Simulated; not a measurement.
## The gap of Rb2HfICl5 (vacancy-ordered double perovskite-derived) (I4mm): a ladder of methods and an error budget

Wanted: the gap of Rb2HfICl5 (vacancy-ordered double perovskite-derived) (I4mm) by functionals, hybrids and G0W0, carried to the basis limit, with what remains uncertain.

Program: an electronic-structure code. Level of theory: density functionals, hybrids, G0W0, plane waves, PAW. Results are calculated unless marked as measured.

## Step 1: The starting structure

It takes space group I4mm (No. 107, tetragonal). The conventional cell has a = 8.008 Å, b = 8.008 Å, c = 11.325 Å, α = 90.00°, β = 90.00°, γ = 90.00°. Rb has 2 I at 4.01 Å and 10 Cl at 4.01 Å nearest. Nearest to Hf lie 5 Cl at 2.67 Å and 1 I at 2.67 Å. Nearest to Cl lie 1 Hf at 2.67 Å and 4 Rb at 4.01 Å. I has 1 Hf at 2.67 Å and 4 Rb at 4.01 Å nearest. Cl has 1 Hf at 2.67 Å and 4 Rb at 4.01 Å nearest. It derives from Rb2HfCl6. Farther neighbours and most contacts between anions are not listed.

Structure file:

```cif
data_structure
_symmetry_space_group_name_H-M 'P 1'
_symmetry_Int_Tables_number 1
_cell_length_a 8.0082
_cell_length_b 8.0082
_cell_length_c 8.0082
_cell_angle_alpha 120.000
_cell_angle_beta 120.000
_cell_angle_gamma 90.000
_cell_volume 363.16
loop_
_atom_site_label
_atom_site_type_symbol
_atom_site_fract_x
_atom_site_fract_y
_atom_site_fract_z
_atom_site_occupancy
Rb1 Rb 0.75000 0.25000 0.50000 1
Rb2 Rb 0.25000 0.75000 0.50000 1
Hf3 Hf 0.00000 0.00000 0.00000 1
Cl4 Cl 0.76415 0.76415 0.52830 1
Cl5 Cl 0.76415 0.23585 0.00000 1
Cl6 Cl 0.23585 0.76415 0.00000 1
Cl7 Cl 0.23585 0.23585 0.47170 1
I8 I 0.23585 0.23585 0.00000 1
Cl9 Cl 0.76415 0.76415 0.00000 1
```

The start is a generated structure, not a measured one. Spin-orbit coupling is left out unless a step names it.

## Step 2: Relaxing the structure

A relaxation at this level of theory: leftover forces would pass straight into the levels.

This step: DFT, PBEsol-D3(BJ), plane waves, PAW; PAW set soft_1.

The input, input.yaml:

```yaml
crystal:
  lattice:
    - [-4.0041152633, 4.0041152633, 5.6626741106]
    - [4.0041152633, -4.0041152633, 5.6626741106]
    - [4.0041152633, 4.0041152633, -5.6626741106]
  atoms:
    - { symbol: Rb, position: [0.75, 0.25, 0.5] }
    - { symbol: Rb, position: [0.25, 0.75, 0.5] }
    - { symbol: Hf, position: [0.0, 0.0, 0.0] }
    - { symbol: Cl, position: [0.7641509434, 0.7641509434, 0.5283018868] }
    - { symbol: Cl, position: [0.7641509434, 0.2358490566, 0.0] }
    - { symbol: Cl, position: [0.2358490566, 0.7641509434, 0.0] }
    - { symbol: Cl, position: [0.2358490566, 0.2358490566, 0.4716981132] }
    - { symbol: I, position: [0.2358490566, 0.2358490566, 0.0] }
    - { symbol: Cl, position: [0.7641509434, 0.7641509434, 0.0] }
kpoints:
  mp_grid: { grid: [4, 4, 4] }
hamiltonian:
  xc: pbesol
  dispersion: d3bj
  pseudopotentials: { kind: paw, paw: { folder: soft_1 }, xc_functional: pbe }
scf:
  occupations: { method: fermi_dirac, width: 0.02 }
relax:
  f_tol: 0.01
  max_steps: 100
  cell: {}
```

On the command line:

```sh
$ dft run input.yaml --threads 3 --pin off --max-ram 92160MiB --backend cuda --events-out ev --progress --plain --runs-dir out --devices 1 --max-vram 13GiB
```

Numbers of over 12 decimals in the logs are rounded to 6 here.

Output:

```text
GPUs: using 1 of 1 available (devices: 1).
Engine: dft, x86_64-unknown-linux-gnu
Pseudopotentials: kind: paw
Pseudopotential: Rb, paw, valence charge 9, recommended cutoff 420 eV (normal), soft_1/Rb.paw
Pseudopotential: Hf, paw, valence charge 26, recommended cutoff 420 eV (normal), soft_1/Hf.paw
Pseudopotential: Cl, paw, valence charge 7, recommended cutoff 420 eV (normal), soft_1/Cl.paw
Pseudopotential: I, paw, valence charge 17, recommended cutoff 420 eV (normal), soft_1/I.paw
Functional definition: PBEsol
  exchange = pbesol_x
  correlation = pbesol_c
device memory: the entry about to start is reckoned to put 4.7 GiB on a device that reports 41.3 GiB free (of which the cap on the GPU budget leaves the run 13.0 GiB)
GPU FFT provider: cuFFT
GPU libraries: cuBLAS 13.8.2, cuFFT 12.4.0, cuSOLVER 12.3.4
Crystal: 9 atoms, lattice volume = 363.157 Å³
Basis set: ecut = 420 eV, 7119 PW (Γ), exchange–correlation on 108×108×108 points (8 copies of the dense FFT grid, shifted against one another)
Bands: 58, of which v1, the nominal top of the filled ones, is band 48 counted from 1 (47 counted from 0)
Symmetry: 8 space group operations
Space group: I4mm (ITA 107), of the structure as read, at distance tolerance 7.1e-5 Å
k-points: 13 of 64 (time reversal used)
Non-local potential: Rb, projectors of the file, l = 0: 3, l = 1: 2, l = 2: 2
Non-local potential: Hf, projectors of the file, l = 0: 3, l = 1: 2, l = 2: 2, l = 3: 3
Non-local potential: Cl, projectors of the file, l = 0: 2, l = 1: 2, l = 2: 1
Non-local potential: I, projectors of the file, l = 0: 2, l = 1: 2, l = 2: 2, l = 3: 1
PAW form: soft (Blöchl's): semilocal exchange-correlation on the pseudo side does not see the compensation charge
PAW frozen core: Rb, regenerated for the run's functional, and the local potential with it (the file was generated under x = pbe(κ = 0.804, μ = 0.219515), c = pbe(β = 0.066725))
PAW frozen core: Hf, regenerated for the run's functional, and the local potential with it (the file was generated under x = pbe(κ = 0.804, μ = 0.219515), c = pbe(β = 0.066725))
PAW frozen core: Cl, regenerated for the run's functional, and the local potential with it (the file was generated under x = pbe(κ = 0.804, μ = 0.219515), c = pbe(β = 0.066725))
PAW frozen core: I, regenerated for the run's functional, and the local potential with it (the file was generated under x = pbe(κ = 0.804, μ = 0.219515), c = pbe(β = 0.066725))
PAW one-centre angular grid: Rb, 110 points (default); XC on 64 Gauss nodes
PAW one-centre angular grid: Hf, 590 points (default); XC on 64 Gauss nodes
PAW one-centre angular grid: Cl, 110 points (default); XC on 64 Gauss nodes
PAW one-centre angular grid: I, 590 points (default); XC on 64 Gauss nodes
[...]
SCF converged after 7 iterations
Free energy (F): -34787.680410 eV
Harris-Foulkes:  -34787.680410 eV  (|F-HF|=0.00e0)
Internal energy: -34787.680410 eV  (E = F + TS)
E sigma→0 (E₀):  -34787.680410 eV
Fermi energy:    5.887509 eV
--- Per-component energies (eV) ---
  E_band       = -934.112533
  E_kinetic    = 1691.553873
  E_local      = -14891.440659  (includes V_loc(G=0)·N_el)
  E_nonlocal   = 723.967933
  E_hartree    = 6619.455490
  E_xc         = -1150.013550
  E_vxc        = -1203.814426  (∫ρ·V_xc dr)
  E_paw        = -20637.573268  (= ΣΔE_a)
  E_vpaw       = -493.288506  (= ΣTr[D̂ρ^β])
  E_aug_tail   = -0.001818  (compensation charges beyond the density's cutoff)
  E_ewald      = -7143.948036
  E_disp       = -1.983069  (pairwise vdW)
  E_core_change = 2.302696  (= ΣΔE_core)
  E_smearing   = -0.000000  (= −TS)
  E_closure    = 0.000000  (closes the sum)
  Σ components = -34787.680410   (vs F -34787.680410, Δ=0.00e0)
--- Forces (eV/Å), atoms counted from 1 ---
  atom   1  Rb    -0.00000000    -0.00000000    -0.00303404
  atom   2  Rb    -0.00000000     0.00000000    -0.00303404
  atom   3  Hf     0.00000000     0.00000000    -0.00234824
  atom   4  Cl     0.00132767     0.00132767     0.00146216
  atom   5  Cl    -0.00132767     0.00132767     0.00146216
  atom   6  Cl     0.00132767    -0.00132767     0.00146216
  atom   7  Cl    -0.00132767    -0.00132767     0.00146216
  atom   8  I     -0.00000000     0.00000000    -0.00009797
  atom   9  Cl     0.00000000    -0.00000000     0.00266385
  max |Σ_I F_I| component: 1.81e-6 eV/Å
--- Stress (GPa, compression-positive) ---
       -0.013012      -0.000000       0.000000
       -0.000000      -0.013012      -0.000000
        0.000000      -0.000000      -0.003169
  P = ⅓ Tr σ = -0.0097 GPa (-0.097 kbar)
--- Band table (eV; the first three rows and the last of 13) ---
  k-point 0: bands = [... 44 lower, 3.4109, 4.1035, 4.4901, 4.4901, 7.2991, 7.2991, 7.4587, 8.9417, ... 6 higher]
  k-point 1: bands = [... 44 lower, 3.1164, 3.9067, 3.9363, 4.4031, 7.3150, 7.6567, 7.7634, 9.7694, ... 6 higher]
  k-point 2: bands = [... 44 lower, 3.0032, 3.3187, 3.7419, 4.3275, 7.3338, 7.9989, 8.0605, 9.4672, ... 6 higher]
  k-point 12: bands = [... 44 lower, 2.9972, 3.3932, 3.5518, 3.5518, 7.4750, 8.0216, 8.0216, 9.3108, ... 6 higher]
--- Relaxed structure (8 steps of the walk, 8 accepted, 1 SCFs on fresh bases) ---
  F+E_penalty+E_count = -34787.68040985 eV   max|allowed force component| = 3.034e-3 eV/Å   (the final SCF, on the basis selected at the relaxed cell)
  cell:  # Å, volume = 261.2244 Å³
    - [-3.569551, 3.569551, 5.125386]
    - [3.569551, -3.569551, 5.125386]
    - [3.569551, 3.569551, -5.125386]
  atoms:
    - { symbol: Rb, position: [0.741123, 0.241123, 0.500000] }
    - { symbol: Rb, position: [0.241123, 0.741123, 0.500000] }
    - { symbol: Hf, position: [-0.00811811, -0.00811811, 5.174753178359293e-19] }
    - { symbol: Cl, position: [0.760236, 0.760236, 0.519363] }
    - { symbol: Cl, position: [0.760236, 0.240873, 0.0] }
    - { symbol: Cl, position: [0.240873, 0.760236, 0.0] }
    - { symbol: Cl, position: [0.240873, 0.240873, 0.480637] }
    - { symbol: I, position: [0.268566, 0.268566, 5.174753178359264e-19] }
    - { symbol: Cl, position: [0.755089, 0.755089, 5.174753178359276e-19] }
```

Elapsed: 28 s, on 1 × NVIDIA H100 80GB HBM3 (shared by 6 runs) with 3 threads of AMD EPYC 7R13 (Zen 3), shared host; peak memory 1.1 GiB; 49 s of CPU time.

Relaxation path:

| step | energy less that of the first step (eV) | largest force component (eV/Å) | pressure (GPa) | volume (Å³) |
| --- | --- | --- | --- | --- |
| 1 | 0.0000 | 2.1871 | -4.60 | 363.16 |
| 2 | -1.4829 | 0.8581 | -1.53 | 332.39 |
| 3 | -1.9388 | 0.2666 | -0.45 | 287.91 |
| 4 | -1.9971 | 0.5033 | 1.12 | 244.88 |
| 5 | -2.0709 | 0.1469 | -0.26 | 266.57 |
| 6 | -2.0810 | 0.0726 | -0.04 | 263.01 |
| 7 | -2.0828 | 0.0413 | 0.00 | 261.77 |
| 8 | -2.0833 | 0.0033 | 0.00 | 261.22 |
| 9* | -2.0798 | 0.0030 | -0.01 | 261.22 |

Relaxation steps marked * repeat the geometry before them on a plane-wave basis chosen anew for their cell, so energy and pressure can jump there.

The run keeps the 8 symmetry operations that it works with, so distortions that break them were not tested.

| conventional cell, symmetrised | before | after | change |
| --- | --- | --- | --- |
| a (Å) | 8.008 | 7.139 | -10.9 % |
| b (Å) | 8.008 | 7.139 | -10.9 % |
| c (Å) | 11.325 | 10.251 | -9.5 % |
| volume (Å³/atom) | 40.35 | 29.02 | -28.1 % |

The atoms that moved most (Å, as changes of fractional coordinates times the final cell):

```
atom      dx      dy      dz  length
  I8   0.000   0.000   0.335   0.335
 Cl9   0.000   0.000  -0.093   0.093
 Rb2   0.000   0.000  -0.091   0.091
 Rb1   0.000   0.000  -0.091   0.091
 Hf3   0.000   0.000  -0.083   0.083
 Cl7   0.032   0.032   0.006   0.045
 Cl5   0.032  -0.032   0.006   0.045
 Cl6  -0.032   0.032   0.006   0.045
```

## Step 3: PBEsol bands

The cheap functional maps the bands first; the places of the edges decide which points the dearer methods must see.

This step: DFT, PBEsol, plane waves, PAW; PAW set soft_1.

The input, input.yaml:

```yaml
crystal:
  lattice:
    - [-3.5695507955, 3.5695507955, 5.1253855863]
    - [3.5695507955, -3.5695507955, 5.1253855863]
    - [3.5695507955, 3.5695507955, -5.1253855863]
  atoms:
    - { symbol: Rb, position: [0.7411232564, 0.2411232564, 0.5] }
    - { symbol: Rb, position: [0.2411232564, 0.7411232564, 0.5] }
    - { symbol: Hf, position: [-0.0081181097, -0.0081181097, 0.0] }
    - { symbol: Cl, position: [0.7602360957, 0.7602360957, 0.5193634575] }
    - { symbol: Cl, position: [0.7602360957, 0.2408726382, 0.0] }
    - { symbol: Cl, position: [0.2408726382, 0.7602360957, 0.0] }
    - { symbol: Cl, position: [0.2408726382, 0.2408726382, 0.4806365425] }
    - { symbol: I, position: [0.2685656026, 0.2685656026, 0.0] }
    - { symbol: Cl, position: [0.7550885266, 0.7550885266, 0.0] }
kpoints:
  mp_grid: { grid: [4, 4, 4] }
  band_path:
    path:
      - [[0.0, 0.0, 0.0], [0.0, 0.0, 0.5], [0.25, 0.25, 0.25], [0.0, 0.5, 0.0], [0.0, 0.0, 0.0], [0.5, 0.5, -0.5], [0.375, 0.625, -0.375]]
      - [[-0.375, 0.375, 0.375], [0.0, 0.0, 0.0]]
      - [[0.0, 0.0, 0.5], [-0.25, 0.25, 0.5]]
      - [[0.5, 0.5, -0.25], [0.5, 0.5, -0.5]]
    npoints: 10
hamiltonian:
  xc: pbesol
  pseudopotentials: { kind: paw, paw: { folder: soft_1 }, xc_functional: pbe }
scf:
  occupations: { method: fermi_dirac, width: 0.02 }
  n_extra_bands: 7
output:
  eigenvalues: true
  forces: true
  stress: true
  write_density: true
  write_potential: true
  elf: true
  volumetric_format: npy
```

Output:

```text
[...]
GPUs: using 1 of 1 available (devices: 1).
[...]
GPU FFT provider: cuFFT
GPU libraries: cuBLAS 13.8.2, cuFFT 12.4.0, cuSOLVER 12.3.4
Crystal: 9 atoms, lattice volume = 261.224 Å³
Basis set: ecut = 420 eV, 5061 PW (Γ), exchange–correlation on 100×100×100 points (8 copies of the dense FFT grid, shifted against one another)
Bands: 55, of which v1, the nominal top of the filled ones, is band 48 counted from 1 (47 counted from 0)
Symmetry: 8 space group operations
[...]
k-points: 13 of 64 (time reversal used)
[...]
GPU buffer pool allocated for 125000 grid points (all kernels)
[...]
SCF iter   1: F=—  HF=-34799.025157 eV  |F-HF|=—  |Δ(HF+E_count)|=         —  Δρ=1.02e-1  dr2=8.33e1  ethr=3.10e-3  ⟨swp⟩=11.8  Hψ=3388  notcnv=0
[...]
SCF iter  11: F=-34785.697341 eV  HF=-34785.697341 eV  |F-HF|=2.38e-9  |Δ(HF+E_count)|=   2.90e-8  Δρ=2.27e-6  dr2=1.97e-8  ethr=1.04e-10  ⟨swp⟩=22.3  Hψ=7677  notcnv=0
SCF 1 converged in 11 iterations: F = -34785.697341 eV  dr2 = 1.97e-8
[...]
NSCF: frozen V_eff on 94 k-points
SCF converged after 11 iterations
Free energy (F): -34785.697341 eV
[...]
Internal energy: -34785.697341 eV  (E = F + TS)
E sigma→0 (E₀):  -34785.697341 eV
Fermi energy:    5.887494 eV
[...]
--- Forces (eV/Å), atoms counted from 1 ---
  atom   1  Rb     0.00000000    -0.00000000    -0.00225705
  atom   2  Rb    -0.00000000     0.00000000    -0.00225705
  atom   3  Hf     0.00000000     0.00000000    -0.00030300
  atom   4  Cl     0.00614436     0.00614436     0.00095191
  atom   5  Cl    -0.00614436     0.00614436     0.00095191
  atom   6  Cl     0.00614436    -0.00614436     0.00095191
  atom   7  Cl    -0.00614436    -0.00614436     0.00095191
  atom   8  I      0.00000000    -0.00000000    -0.00900303
  atom   9  Cl    -0.00000000    -0.00000000     0.01009378
  max |Σ_I F_I| component: 8.13e-5 eV/Å
--- Stress (GPa, compression-positive) ---
        1.266315       0.000000      -0.000000
        0.000000       1.266315       0.000000
       -0.000000       0.000000       1.258597
  P = ⅓ Tr σ = 1.2637 GPa (12.637 kbar)
--- Band table (eV; the first three rows and the last of 13) ---
  k-point 0: bands = [... 44 lower, 3.4108, 4.1035, 4.4901, 4.4901, 7.2991, 7.2991, 7.4587, 8.9417, ... 3 higher]
  k-point 1: bands = [... 44 lower, 3.1164, 3.9067, 3.9362, 4.4030, 7.3150, 7.6567, 7.7634, 9.7694, ... 3 higher]
  k-point 2: bands = [... 44 lower, 3.0033, 3.3186, 3.7418, 4.3274, 7.3338, 7.9989, 8.0605, 9.4672, ... 3 higher]
  k-point 12: bands = [... 44 lower, 2.9971, 3.3932, 3.5518, 3.5518, 7.4750, 8.0216, 8.0216, 9.3108, ... 3 higher]
```

It took 6.4 s on 1 × NVIDIA H100 80GB HBM3 (shared by 6 runs) with 3 threads; peak memory 1.1 GiB.

The column dr2 measures how far the density is from self-consistency, as an energy; F and HF (Harris–Foulkes) agree once it is small.

This step gave:

```yaml
pressure: 1.264 GPa
filled_bands: 48
gap: 2.809 eV
valence_top_at: Γ
conduction_bottom_at: Γ
least_direct_gap: 2.809 eV
```

The gap is direct, at Γ.

The electronic bands at the labelled points (eV, zero at the top of the highest nominally filled band):

```
     point  band 45  band 46  band 47  band 48  band 49  band 50  band 51  band 52
         Γ    -1.08    -0.39     0.00     0.00     2.81     2.81     2.97     4.45
   halfway    -1.37    -0.58    -0.55    -0.09     2.82     3.17     3.27     5.28
         X    -1.49    -1.17    -0.75    -0.16     2.84     3.51     3.57     4.98
   halfway    -1.56    -0.99    -0.80    -0.30     2.95     3.41     3.57     5.18
         P    -1.77    -0.85    -0.62    -0.62     3.18     3.18     3.57     5.54
   halfway    -1.56    -1.04    -0.51    -0.41     3.13     3.16     3.42     5.68
         N    -1.40    -1.20    -0.37    -0.29     3.05     3.13     3.26     5.67
   halfway    -1.23    -0.74    -0.22    -0.19     2.96     2.99     3.12     5.05
         Γ    -1.08    -0.39     0.00     0.00     2.81     2.81     2.97     4.45
   halfway    -1.09    -0.94    -0.46    -0.46     2.97     3.19     3.19     5.07
         M    -1.49    -1.10    -0.94    -0.94     2.98     3.53     3.53     4.82
   halfway    -1.39    -1.14    -0.93    -0.88     3.03     3.50     3.50     4.88
         S    -1.23    -1.23    -0.90    -0.75     3.12     3.41     3.43     5.04
jump to S0    -1.23    -1.23    -0.90    -0.75     3.12     3.41     3.43     5.04
   halfway    -1.36    -0.66    -0.46    -0.23     3.02     3.04     3.20     5.35
         Γ    -1.08    -0.39     0.00     0.00     2.81     2.81     2.97     4.45
 jump to X    -1.49    -1.17    -0.75    -0.16     2.84     3.51     3.57     4.98
   halfway    -1.55    -1.14    -0.85    -0.25     2.94     3.48     3.51     5.06
         R    -1.40    -1.07    -1.05    -0.49     3.17     3.27     3.52     5.11
 jump to G    -1.40    -1.07    -1.05    -0.49     3.17     3.27     3.52     5.11
   halfway    -1.32    -1.18    -0.97    -0.79     3.07     3.42     3.53     4.93
         M    -1.49    -1.10    -0.94    -0.94     2.98     3.53     3.53     4.82
```

ELF in the ab plane of the cell as run, not the conventional one, at fractional z = 0.000, with atoms of Hf and Cl and I within 0.2 Å of it. It is the smooth field of the valence electrons, not physical close to the nuclei.

Ten even steps from '_' (0.00) to '@' (0.87), each cell a mean:
```
@@@@==..----::..__________..::--..--%%@@
%%**--++%%%%##++::____..==##%%%%++--++%%
--::++%%@@@@@@%%++..__--##@@@@@@@@**----
..--%%@@####@@@@##..__==@@@@%%**%%@@++..
..++@@%%----%%@@##..__++@@@@**::**@@%%--
..++@@@@####@@@@##..__==@@@@%%**%%@@%%::
__==%%@@@@@@@@%%++____--##@@@@@@@@@@##..
__..++##%%%%##++::____..==##@@@@@@##==__
____..::::::..__________..--==++==--..__
______........__________________________
__::==**######**==..________........____
__==##%%%%##%%%%##==____::++######++::__
..++%%##++==++##%%**____++%%@@@@@@%%++..
..**%%**------++%%##....##@@@@%%@@@@##::
..**##++::++--==####..::%%@@##--##@@%%--
..++%%**--::--++%%##..::%%@@##--##@@%%--
..--**%%**++**##%%**..::##@@@@%%@@%%++..
==----**%%##%%%%##==__..++%%@@@@%%++--==
@@##----++****++==::____..==++++--::**@@
@@@@==..........____________......--%%@@
```
Columns run along a (7.2 Å), rows up along b (7.2 Å). Atoms in or near the plane, at fractional coordinates: Hf at (0.99, 0.99), Cl at (0.76, 0.24), Cl at (0.24, 0.76), I at (0.27, 0.27), Cl at (0.76, 0.76).

Electrostatic potential energy in the ab plane of the cell as run, not the conventional one, at fractional z = 0.000, with atoms of Hf and Cl and I within 0.2 Å of it. With pseudopotentials it is smooth inside the atoms' cores, unlike the true potential.

Ten even steps from '_' (-36 eV) to '@' (11 eV), each cell a mean:
```
--..==##%%@@@@@@@@@@@@@@@@@@@@@@%%++..::
..::++##%%%%@@@@@@@@@@@@@@@@@@%%%%**--..
==**##**==--**@@@@@@@@@@@@%%++==++##**++
##%%##::____::##@@@@@@@@%%==____..++%%%%
@@@@**..______**@@@@@@@@%%::______==%%@@
@@@@##--____::##@@@@@@@@%%==______++@@@@
@@@@@@##==--**%%@@@@@@@@@@##==::==%%@@@@
@@@@@@@@%%%%@@@@@@@@@@@@@@@@%%%%%%@@@@@@
@@@@@@@@@@@@@@@@@@@@@@@@@@@@@@@@@@@@@@@@
@@@@@@@@@@@@@@@@@@@@@@@@@@@@@@@@@@@@@@@@
@@@@@@@@@@@@@@@@@@@@@@@@@@@@@@@@@@@@@@@@
@@@@@@%%**++**%%@@@@@@@@@@@@@@@@@@@@@@@@
@@@@%%++......==%%@@@@@@@@%%##**##@@@@@@
@@@@##::::**==..**@@@@@@@@**::__::**@@@@
@@@@##..==@@**..++@@@@@@%%--______--%%@@
@@%%##::..==::..**@@@@@@%%==______==%%%%
####%%**::..::++%%@@@@@@@@##--..::**####
--++##%%######%%@@@@@@@@@@@@##**####++==
..::++##%%@@@@@@@@@@@@@@@@@@@@@@%%**::..
--..--##@@@@@@@@@@@@@@@@@@@@@@@@##==..--
```
Columns run along a (7.2 Å; values clipped at the 3rd and 97th percentile), rows up along b (7.2 Å). Atoms in or near the plane, at fractional coordinates: Hf at (0.99, 0.99), Cl at (0.76, 0.24), Cl at (0.24, 0.76), I at (0.27, 0.27), Cl at (0.76, 0.76).

(Part 1 of 2 ends here.)

[Paths, hosts, dates, memory and timing lines, banners, echoed tables and standing remarks are left out of the program output.]

[Logs are printed without paths, hosts, clocks, repeated set-up lines and the standing remarks that a program may print on its own settings, such as how far it seeks lower states.]

[Runs of the session that timed out or met a known fault of the program may be left out.]

[Cells called generated may have been cut or substituted from an entry of the Crystallography Open Database or the Materials Project.]

[Hosts, paths, dates, database ids (printed as entryN), source tags and the programs' standing remarks are cut or masked in the printed files.]
